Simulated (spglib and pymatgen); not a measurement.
Space group Pm-3m (No. 221); a = 3.8741 Å, b = 3.8741 Å, c = 3.8741 Å, α = 90.00°, β = 90.00°, γ = 90.00°

```
atom  site  symmetry       x       y       z
----  ----  --------  ------  ------  ------
K       1a      m-3m  0.0000  0.0000  0.0000
Tc      1b      m-3m  0.5000  0.5000  0.5000
O       3c    4/mm.m  0.0000  0.5000  0.5000
```

In a 2×2×2 supercell of the conventional cell, repeated periodically, the Tc atom at (0.5000, 0.5000, 0.5000) of the first cell is removed; no atom relaxes.

Task: What space group results, and how do the sites split?

Result: Cubic, point group m-3m (order 48, from 48), Pearson symbol cP39. Geometry alone; nothing is said of energy. Sites in one of the equivalent settings:

Space group Pm-3m (No. 221); a = b = c = 7.7483 Å, α = β = γ = 90.00°

```
atom  site  symmetry       x       y       z
----  ----  --------  ------  ------  ------
K       8g       .3m  0.2500  0.2500  0.2500
Tc      3d    4/mm.m  0.0000  0.0000  0.5000
Tc      3c    4/mm.m  0.0000  0.5000  0.5000
Tc      1b      m-3m  0.5000  0.5000  0.5000
O       6e      4m.m  0.0000  0.0000  0.2500
O      12h     mm2..  0.0000  0.2500  0.5000
O       6f      4m.m  0.2500  0.5000  0.5000
```

Structure: Materials Project mp-973267, relaxed with DFT. Worked out with spglib and pymatgen to 0.01 Å.
